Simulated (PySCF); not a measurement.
Gas-phase reaction: H2Se + c-Si3H6 = SiSe + 2 SiH4

Method: PySCF energies plus ideal-gas RRHO corrections (1 bar). † marks an energy on the PBE0/def2-TZVP geometry and frequencies; other levels use their own. CCSD(T) freezes the core. 6-31G* has spherical d functions here. All species are closed-shell singlets. B3LYP is the form with VWN-RPA correlation. Se: all electrons, no relativistic terms. c-Si3H6: computed as isolated molecules; such fragments, hydroxides, amides, oligomers or adducts are transient or little studied in the gas. CCSD(T) isn't extrapolated to the basis-set limit; its ΔH°(298 K) is -98.2 kJ in def2-SVP and -75.6 kJ in def2-TZVPP. The harmonic model lacks anharmonicity and excited electronic states, which grow with temperature; levels with a mode under 35 cm⁻¹ are left out.

ΔH° and ΔS° at 298 K: B3LYP/6-31G* -95 kJ, 121 J/K; CCSD(T)/def2-SVP† -98 kJ, 118 J/K; CCSD(T)/def2-TZVPP† -76 kJ, 118 J/K; HF/def2-TZVP† -119 kJ, 118 J/K.

Task: With the heat capacities included, give log10 K (1 bar) at 500, 800, 1000, 1400, 1600 K from B3LYP/6-31G*, CCSD(T)/def2-SVP†, CCSD(T)/def2-TZVPP†, HF/def2-TZVP†.

Result: 
```
T (K)  B3LYP/6-31G*  CCSD(T)/def2-SVP†  CCSD(T)/def2-TZVPP†  HF/def2-TZVP†
-----  ------------  -----------------  -------------------  -------------
500            16.2               16.3                 13.9           18.5
800            12.2               12.2                 10.7           13.5
1000           10.8               10.7                  9.6           11.8
1400            9.1                9.0                  8.2            9.8
1600            8.6                8.5                  7.7            9.2
```
